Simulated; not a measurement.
# 1T-MnBrI monolayer in a perpendicular field

Wanted: the out-of-plane response of the 1T-MnBrI monolayer. A positive field points along +c.

Calculated with an electronic-structure code; plane-wave DFT, PBE-D3(BJ), built-in PAW.

Report form: the programs' logs are mostly left out.

**1. Set-up**

The cell holds 3 atoms: 1 I, 1 Mn and 1 Br. Cell: a = 3.666 Å, b = 3.666 Å, c = 37.230 Å, α = 90.0°, β = 90.0°, γ = 120.0°. Vacuum lies along c.

**2. Relaxation**

The starting cell is a guess, so the in-plane lattice and the atoms are relaxed first, with the slab cut off from its images along the normal.

File input.yaml:

```yaml
crystal:
  lattice:
    - [3.666403, 0.0, 0.0]
    - [-1.8332015, 3.1751981385, 0.0]
    - [0.0, 0.0, 37.2295020318]
  atoms:
    - { symbol: I, position: [0.6666666667, 0.3333333333, 0.4579701331] }
    - { symbol: Mn, position: [0.0, 0.0, 0.5042978787], spin: 4.0 }
    - { symbol: Br, position: [0.3333333333, 0.6666666667, 0.5420298669] }
  periodic: [true, true, false]
magnetization:
  spin_polarized: true
kpoints:
  mp_grid: { grid: [12, 12, 1] }
hamiltonian:
  xc: pbe
  dispersion: d3bj
scf:
  occupations: { method: fermi_dirac, width: 0.05 }
  convergence: { dr2_threshold: 1.0e-09 }
relax:
  f_tol: 0.004
  max_steps: 90
  cell: {}
output:
  write_potential: true
  write_density: true
  volumetric_format: npy
```

The run is started by

```sh
> dft run input.yaml --threads 4 --pin off --max-ram 6144MiB --backend cpu --events-out ev --progress --plain --runs-dir out
```

Elapsed: 1.8 min, on 4 threads of Intel Xeon Platinum 8175M at 2.50GHz (Skylake/Cascade Lake), shared host; peak memory 1.1 GiB.

The steps of the relaxation:

| step | energy less that of the first step (eV) | largest force component (eV/Å) | volume (Å³) |
| --- | --- | --- | --- |
| 1 | 0.0000 | 1.6506 | 433.41 |
| 2 | -0.3831 | 0.6662 | 452.69 |
| 3 | -0.5306 | 0.2418 | 484.62 |
| 4 | -0.5487 | 0.1102 | 499.72 |
| 5 | -0.5508 | 0.0531 | 504.43 |
| 6 | -0.5511 | 0.0043 | 505.17 |
| 7 | -0.5511 | 0.0006 | 505.24 |
| 8* | -0.5541 | 0.0008 | 505.24 |

Relaxation steps marked * repeat the geometry before them on a plane-wave basis chosen anew for their cell, so energy and pressure can jump there.

The run keeps the 6 symmetry operations that it works with, so distortions that break them were not tested.

| cell as run | before | after | change |
| --- | --- | --- | --- |
| a (Å) | 3.666 | 3.959 | +8.0 % |
| b (Å) | 3.666 | 3.959 | +8.0 % |

The atoms that moved most (Å, along periodic axes as changes of fractional coordinates times the final cell, across vacuum about the mean position):

| atom | dx | dy | dz | length |
| --- | --- | --- | --- | --- |
| Br3 | 0.000 | 0.000 | 0.033 | 0.033 |
| I1 | 0.000 | 0.000 | -0.019 | 0.019 |
| Mn2 | 0.000 | 0.000 | -0.014 | 0.014 |

Final coordinates:

```cif
data_structure
_symmetry_space_group_name_H-M 'P 1'
_symmetry_Int_Tables_number 1
_cell_length_a 3.9586
_cell_length_b 3.9586
_cell_length_c 37.2295
_cell_angle_alpha 90.000
_cell_angle_beta 90.000
_cell_angle_gamma 120.000
_cell_volume 505.24
loop_
_atom_site_label
_atom_site_type_symbol
_atom_site_fract_x
_atom_site_fract_y
_atom_site_fract_z
_atom_site_occupancy
I1 I 0.66667 0.33333 0.45746 1
Mn2 Mn 0.00000 0.00000 0.50392 1
Br3 Br 0.33333 0.66667 0.54291 1
```

Numbers from this step:

* total moment: 5.000 μB
* site moments: 0.1185, 4.392, 0.1015 μB

Site moment by atom:

| atom | site moment (μB) |
| --- | --- |
| I1 | 0.12 |
| Mn2 | 4.39 |
| Br3 | 0.10 |

The lattice constant a goes from 3.666 to 3.959 Å.

**3. Atoms held, field 0**

A sawtooth potential applies the field, turning back in the middle of the vacuum. With the dipole correction the typed value is the field outside the slab. The induced dipole is small, so the SCF threshold is tight.

The cell differs from the one that the last finished run ended in (c 37.230 → 21.181 Å).

File input.yaml:

```yaml
crystal:
  lattice:
    - [3.9585924778, 0.0, 0.0]
    - [-1.9792962389, 3.428241649, 0.0]
    - [0.0, 0.0, 21.1811827741]
  atoms:
    - { symbol: I, position: [0.6666666667, 0.3333333333, 0.4249054501], spin: 0.12 }
    - { symbol: Mn, position: [0.0, 0.0, 0.5065607175], spin: 4.39 }
    - { symbol: Br, position: [0.3333333333, 0.6666666667, 0.5750945499], spin: 0.1 }
magnetization:
  spin_polarized: true
kpoints:
  mp_grid: { grid: [18, 18, 1] }
  band_path:
    path: [[0, 0, 0], [0.5, 0, 0], [0.33333333, 0.33333333, 0], [0, 0, 0]]
    npoints: 16
hamiltonian:
  xc: pbe
  dispersion: d3bj
scf:
  occupations: { method: fermi_dirac, width: 0.02585 }
  convergence: { dr2_threshold: 1.0e-10 }
efield:
  axis: 3
  dipole_correction: true
  ramp_position: 0.97
  ramp_width: 0.06
  amplitude: 0
output:
  dos: { projected: true, e_range: [-6, 5] }
  write_potential: true
  write_density: true
  volumetric_format: npy
  elf: true
```

Wall time 26 s (4 threads); peak memory 1.1 GiB; 1.7 min of CPU time.

This step gave:

```
gap on the k-mesh                 : 1.079 eV
dipole along the normal           : -0.01527 e·Å
gap along the path                : 1.079 eV
step between the vacuum levels    : 0.2037 eV
ionisation energy, upper face     : 5.506 eV
electron affinity, upper face     : 4.426 eV
ionisation energy, lower face     : 5.302 eV
gap, the smaller of path and mesh : 1.079 eV
```

Running mean over a fixed 2.5 Å (it still follows the layers) of the planar mean; the ramp of the sawtooth is left out. Table of electron's electrostatic potential energy less the Fermi level by z:

| z (Å) | electron's electrostatic potential energy less the Fermi level (eV) |
| --- | --- |
| 2.94 | 4.77 |
| 3.38 | 4.77 |
| 3.82 | 4.77 |
| 4.12 | 4.77 |
| 4.56 | 4.77 |
| 5.00 | 4.77 |
| 5.44 | 4.76 |
| 5.88 | 4.74 |
| 6.18 | 4.70 |
| 6.62 | 4.50 |
| 7.06 | 3.79 |
| 7.50 | 2.59 |
| 7.94 | 1.39 |
| 8.38 | 0.0241 |
| 8.68 | -0.849 |
| 9.12 | -2.18 |
| 9.56 | -3.49 |
| 10.00 | -4.19 |
| 10.44 | -4.64 |
| 10.74 | -5.18 |
| 11.18 | -6.11 |
| 11.62 | -6.10 |
| 12.06 | -4.50 |
| 12.50 | -2.66 |
| 12.80 | -1.60 |
| 13.24 | 0.464 |
| 13.68 | 2.83 |
| 14.12 | 4.38 |
| 14.56 | 4.83 |
| 15.00 | 4.94 |
| 15.30 | 4.96 |
| 15.74 | 4.97 |
| 16.18 | 4.98 |
| 16.62 | 4.98 |
| 17.06 | 4.98 |
| 17.36 | 4.98 |
| 17.80 | 4.98 |
| 18.24 | 4.98 |

The density of states has structure finer than the step of the table below, so its rows give means over 0.25 eV, whole bins alone (the curve runs from -6 to 2.52 eV). Peaks (eV: height): total -4.870: 14.1, -4.320: 14.2, -3.380: 12.5, -2.580: 11.6, 1.280: 9.63, 1.330: 12.3, 1.640: 10.4; up -4.870: 12.4, -4.320: 13.2, -4.040: 7.51, -3.050: 6.55, -2.970: 7.44, -2.580: 9.33, -1.070: 7.68; down -4.650: 6.46, -3.380: 7.33, -2.770: 5.63, 1.280: 9.63, 1.330: 12.3, 1.640: 10.4, 1.970: 6.05.

The density of states by energy, zero at the Fermi level of the run, which the smearing sets inside the gap; means over each step; values in states/eV a cell:

| energy (eV) | total | up | down |
| --- | --- | --- | --- |
| -5.75 | 0.533 | 0.533 | 0 |
| -5.50 | 1.21 | 1.21 | 0 |
| -5.25 | 2.55 | 1.94 | 0.604 |
| -5.00 | 2.42 | 1.07 | 1.35 |
| -4.75 | 5.52 | 3.23 | 2.29 |
| -4.50 | 3.44 | 1.48 | 1.96 |
| -4.25 | 5.46 | 4.38 | 1.09 |
| -4.00 | 3.44 | 2.55 | 0.894 |
| -3.75 | 2.33 | 1.28 | 1.05 |
| -3.50 | 5.78 | 2.46 | 3.31 |
| -3.25 | 5.28 | 2.71 | 2.56 |
| -3.00 | 5.44 | 4.50 | 0.938 |
| -2.75 | 6.13 | 3.39 | 2.74 |
| -2.50 | 5.84 | 3.33 | 2.51 |
| -2.25 | 3.11 | 1.82 | 1.30 |
| -2.00 | 1.12 | 0.488 | 0.632 |
| -1.75 | 0.473 | 0 | 0.473 |
| -1.50 | 1.37 | 1.12 | 0.249 |
| -1.25 | 2.34 | 2.34 | 0 |
| -1.00 | 2.92 | 2.92 | 0 |
| -0.75 | 1.21 | 1.21 | 0 |
| -0.50 | 0.215 | 0.215 | 0 |
| -0.25 | 0 | 0 | 0 |
| 0.00 | 0 | 0 | 0 |
| 0.25 | 0 | 0 | 0 |
| 0.50 | 0.393 | 0 | 0.393 |
| 0.75 | 2.24 | 0 | 2.24 |
| 1.00 | 2.58 | 0 | 2.58 |
| 1.25 | 5.64 | 0 | 5.64 |
| 1.50 | 0.603 | 0 | 0.603 |
| 1.75 | 4.56 | 0 | 4.56 |
| 2.00 | 2.69 | 0 | 2.69 |
| 2.25 | 0.0164 | 0.0164 | 0 |

Projected DOS per atom over height of the atomic layer and energy from the Fermi level. Layers: I Mn Br from below.

Ten even steps from '0' (0.00 states/eV) to '9' (4.93 states/eV), each cell a mean:
```
000
040
030
090
040
000
000
000
100
221
110
100
311
542
261
335
112
244
213
113
001
000
```
Columns: height of the atomic layer (Å) from 9 to 12.2 (not evenly spaced); rows upwards: energy from the Fermi level (eV) from -5.96 to 2.5.

Projected DOS per atom, spin up over height of the atomic layer and energy from the Fermi level. Layers: I Mn Br from below.

Ten even steps from '_' (0.00 states/eV) to '@' (2.88 states/eV), each cell a mean:
```
______
______
______
______
______
______
______
______
::..__
----..
....__
______
..::::
::##::
..@@..
::==..
..::__
::**==
..::::
::..::
....::
______
```
Columns: height of the atomic layer (Å) from 9 to 12.2 (not evenly spaced); rows upwards: energy from the Fermi level (eV) from -5.96 to 2.5.

Projected DOS per atom, spin down over height of the atomic layer and energy from the Fermi level. Layers: I Mn Br from below.

Ten even steps from '_' (0.00 states/eV) to '@' (4.93 states/eV), each cell a mean:
```
______
__==__
__--__
__@@__
__==__
______
______
______
______
______
______
______
::____
--____
..__..
..__==
____..
____..
..__::
____..
______
______
```
Columns: height of the atomic layer (Å) from 9 to 12.2 (not evenly spaced); rows upwards: energy from the Fermi level (eV) from -5.96 to 2.5.

Deep bands are left out, so band numbers here count from the lowest band kept and differ from the log's. The electronic bands at the labelled points (eV, zero at the Fermi level of the run, which the smearing sets inside the gap; # counts the bands kept):

| point | up #8 | up #9 | up #10 | up #11 | down #5 | down #7 | down #8 | down #9 |
| --- | --- | --- | --- | --- | --- | --- | --- | --- |
| Γ | -2.02 | -2.02 | -0.53 | -0.53 | -1.45 | 0.86 | 0.86 | 1.01 |
| halfway | -2.40 | -2.28 | -1.46 | -0.77 | -2.42 | 0.72 | 1.20 | 1.30 |
| M | -2.94 | -2.83 | -1.06 | -0.84 | -2.82 | 0.55 | 1.29 | 1.35 |
| halfway | -2.83 | -2.64 | -1.31 | -1.04 | -2.91 | 0.86 | 1.26 | 1.32 |
| K | -2.73 | -2.64 | -1.51 | -1.09 | -3.10 | 1.11 | 1.21 | 1.32 |
| halfway | -2.56 | -2.25 | -1.31 | -1.11 | -2.45 | 0.94 | 1.06 | 1.36 |
| Γ | -2.02 | -2.02 | -0.53 | -0.53 | -1.45 | 0.86 | 0.86 | 1.01 |

Spin density in the ca plane at fractional y = 0.000, with atoms of Mn within 0.2 Å of it.

Ten even steps from '0' (0.0 e/Å³) to '9' (7.4 e/Å³), each cell a mean:
```
00000000000000000003630000000000000000000000
00000000000000000000100000000000000000000000
00000000000000000000000000000000000000000000
00000000000000000000000000000000000000000000
00000000000000000000000000000000000000000000
00000000000000000000000000000000000000000000
00000000000000000000000000000000000000000000
00000000000000000000000000000000000000000000
00000000000000000001210000000000000000000000
00000000000000000015940000000000000000000000
```
Columns run along c (16.0 Å, from fractional 0.16 to 0.92 of the cell), rows up along a (4.0 Å). Atoms in or near the plane, at fractional coordinates: Mn at (0.51, 0.00).

Electrostatic potential energy in the ca plane at fractional y = 0.000, with atoms of Mn within 0.2 Å of it. With pseudopotentials it is smooth inside the atoms' cores, unlike the true potential.

Values in eV, 6 rows by 16 columns, each cell a mean:
```
  4   4   4   4   4   3   3   0 -20 -21  -1   3   4   4   4   4
  4   4   4   4   4   3   2  -1  -5  -6   0   3   4   4   4   4
  4   4   4   4   4   3  -1  -5   0   0  -2   2   4   4   4   4
  4   4   4   4   4   3   0  -4   0   0  -1   2   4   4   4   4
  4   4   4   4   4   3   2   0  -9 -11   0   3   4   4   4   4
  4   4   4   4   4   3   3   0 -22 -23  -1   3   4   4   4   4
```
Columns run along c (16.0 Å, from fractional 0.09 to 0.84 of the cell; values clipped at the 3rd and 97th percentile), rows up along a (4.0 Å). Atoms in or near the plane, at fractional coordinates: Mn at (0.51, 0.00).

ELF in the ca plane at fractional y = 0.000, with atoms of Mn within 0.2 Å of it. It is the smooth field of the valence electrons, not physical close to the nuclei.

Ten even steps from '0' (0.00) to '9' (0.87), each cell a mean:
```
00000000000000011137973100000000000000000000
00000000000011233213431121100000000000000000
00000000000235666421112455421000000000000000
00000000002468888742125788752100000000000000
00000000013578877752126888863100000000000000
00000000012578888752126888763100000000000000
00000000001357777631113677542000000000000000
00000000000123454312211233210000000000000000
00000000000000111126752110000000000000000000
00000000000000001148984100000000000000000000
```
Columns run along c (16.0 Å, from fractional 0.16 to 0.92 of the cell), rows up along a (4.0 Å). Atoms in or near the plane, at fractional coordinates: Mn at (0.51, 0.00).

The gap is 1.08 eV, with the valence edge 5.51 eV and the conduction edge 4.43 eV under the upper vacuum level. Spin-orbit coupling, left out in this run, matters for the bands of elements this heavy.

**4. Atoms held, field 0.1 V/Å**

Changes to input.yaml since step 3:

```diff
@@ -27,5 +27,4 @@
   ramp_width: 0.06
-  amplitude: 0
+  amplitude: 0.1
 output:
-  dos: { projected: true, e_range: [-6, 5] }
   write_potential: true
@@ -33,2 +32 @@
   volumetric_format: npy
-  elf: true
```

Wall time 28 s (4 threads); peak memory 1 GiB.

The dipole is 0.0223 e·Å, 0.0375 e·Å from its value without field, and the gap 1.090 eV.

**5. Atoms held, field -0.1 V/Å**

Changes to input.yaml since step 4:

```diff
@@ -27,3 +27,3 @@
   ramp_width: 0.06
-  amplitude: 0.1
+  amplitude: -0.1
 output:
```

Elapsed: 28 s, on 4 threads; peak memory 1.1 GiB; 1.8 min of CPU time.

The dipole is -0.0528 e·Å, -0.0375 e·Å from its value without field, and the gap 1.069 eV.

**6. Response, atoms held**

This step: plane-wave DFT, PBE-D3(BJ), built-in PAW; response to a field along the normal, atoms held.

The dipoles give the slope, and the difference of two potentials shows where the field is screened.

Numbers from this step:

```
equivalent conductor thickness p/(ε₀AE) : 5.004 Å
distance between the outer atoms        : 3.181 Å
```

Dipole of the cell against applied field:

| applied field (V/Å) | dipole of the cell (e·Å) |
| --- | --- |
| -0.1000 | -0.0528 |
| 0.0000 | -0.0153 |
| 0.1000 | 0.0223 |

The total moment stays at 5 μB for applied field from -0.1 to 0.1 V/Å.

Local field over the applied field, running mean. From the potentials at -0.1 and 0.1 V/Å; running mean over 2.5 Å. Table of local field over applied field by z:

| z (Å) | local field over applied field |
| --- | --- |
| 4.12 | 0.999 |
| 4.56 | 0.998 |
| 5.00 | 0.995 |
| 5.44 | 0.987 |
| 5.88 | 0.966 |
| 6.32 | 0.921 |
| 6.77 | 0.834 |
| 7.21 | 0.705 |
| 7.65 | 0.554 |
| 8.09 | 0.397 |
| 8.53 | 0.255 |
| 8.97 | 0.155 |
| 9.41 | 0.116 |
| 9.86 | 0.117 |
| 10.30 | 0.127 |
| 10.88 | 0.143 |
| 11.33 | 0.161 |
| 11.77 | 0.186 |
| 12.21 | 0.246 |
| 12.65 | 0.355 |
| 13.09 | 0.496 |
| 13.53 | 0.644 |
| 13.97 | 0.782 |
| 14.41 | 0.889 |
| 14.86 | 0.952 |
| 15.30 | 0.981 |
| 15.74 | 0.993 |
| 16.18 | 0.998 |
| 16.62 | 0.999 |
| 17.06 | 1.000 |

Electrons, planar mean, per unit field. Table of induced electron density by z:

z (Å), induced electron density (e/Å³ per V/Å) and a bar from the least value:
```
     4.12    0.00000 ###############
     4.56    0.00001 ###############
     5.00    0.00002 ################
     5.44    0.00006 ################
     5.88    0.00016 ################
     6.32    0.00039 #################
     6.77    0.00092 ####################
     7.21    0.00196 ########################
     7.65    0.00326 ##############################
     8.09    0.00312 #############################
     8.53    0.00132 #####################
     8.97    0.00088 ###################
     9.41   -0.00004 ###############
     9.86   -0.00103 ###########
    10.30   -0.00126 ##########
    10.88    0.00047 ##################
    11.33    0.00106 ####################
    11.77   -0.00010 ###############
    12.21   -0.00088 ###########
    12.65   -0.00192 #######
    13.09   -0.00345 
    13.53   -0.00265 ####
    13.97   -0.00133 #########
    14.41   -0.00057 #############
    14.86   -0.00022 ##############
    15.30   -0.00008 ###############
    15.74   -0.00003 ###############
    16.18   -0.00001 ###############
    16.62    0.00000 ###############
    17.06    0.00000 ###############
```

By hand: between -0.1 and 0.1 V/Å the dipole changes by 0.07506 e·Å, a slope of 0.3753 e·Å²/V. A perfect conductor of thickness t has p = ε₀AEt, so t = 180.95 × 0.3753 / 13.571 = 5.00 Å (e/ε₀ = 180.95 V·Å, A in Å²).

The induced dipole is that of a conductor 5.00 Å thick.

**7. Outcome**

| Item | Value |
| --- | --- |
| gap without field | 1.08 eV |
| ionisation energy, upper face | 5.51 eV |
| electron affinity, upper face | 4.43 eV |
| step between the vacuum levels | 0.204 eV |
| equivalent conductor thickness, atoms held | 5.00 Å |

What this shows: The induced dipole equals that of a perfect conductor 5.00 Å thick, while the outer atoms lie 3.18 Å apart; an out-of-plane ε follows only once a thickness t is chosen, by 1 − 1/ε = 5.00 Å / t. The two faces differ: the vacuum level above lies 0.20 eV higher than the one below. The gap goes from 1.08 eV to 1.07 eV at -0.1 V/Å. Semilocal functionals give gaps that are too small, and excitons are not included. The magnetic order is the one reached from the typed start; other orders were not compared. Spin-orbit coupling is left out, which matters for the bands of elements this heavy.

[Logs are printed without paths, hosts, clocks, repeated set-up lines and the standing remarks that a program may print on its own settings, such as how far it seeks lower states.]

[Hosts, paths, dates, database ids (printed as entryN), source tags and the programs' standing remarks are cut or masked in the printed files.]

[Maps of the electrostatic potential energy from the program leave out the sawtooth potential of an applied field or a dipole correction, so their vacuum need not be flat; planar profiles and work functions include it.]
